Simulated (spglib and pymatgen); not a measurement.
## Cr$_{4}$GaCuSe$_{8}$: a form to analyse

A powder of Cr4GaCuSe8 is cubic.

Simulated powder pattern, Cu Kα, λ = 1.54184 Å (kinematic, ideal powder, no thermal factors, no anomalous dispersion; the 18 strongest lines at most, above 1 %, up to 2θ = 90°):

```csv
2θ (°),I/Imax (%)
14.53,7.7
23.83,18
28.02,38
29.29,51
33.95,75
41.90,6.6
44.58,33
48.77,100
57.92,20
60.76,16
62.83,4.9
66.22,5.0
68.20,8.1
71.45,14
78.41,6.7
79.04,7.3
81.51,18
88.26,8.0
```

### Question
Index the lines and give the lattice centring and cell parameters.

### Answer
With 1/d² = (h² + k² + l²)/a², the values of sin²θ stand in the ratios 3 : 8 : 11 : 12 : 16 : 24 : 27 : 32 : 44 : 48 : 51 : 56 : 59 : 64 : 75 : 76 : 80 : 91. Centring F, a = 10.562 Å, b = 10.562 Å, c = 10.562 Å, α = 90.00°, β = 90.00°, γ = 90.00°. Lines: 14.53° (111), 23.83° (220), 28.02° (311), 29.29° (222), 33.95° (400), 41.90° (422), 44.58° (511)+(333), 48.77° (440), 57.92° (622), 60.76° (444), 62.83° (551)+(711), 66.22° (642), 68.20° (553)+(731), 71.45° (800), 78.41° (555)+(751), 79.04° (662), 81.51° (840), 88.26° (931). The structure behind the pattern has space group F-43m (No. 216); the lines alone need not fix it.

Coordinates from mp-1226304 of the Materials Project (computed, not measured). Worked out with spglib and pymatgen to 0.01 Å.
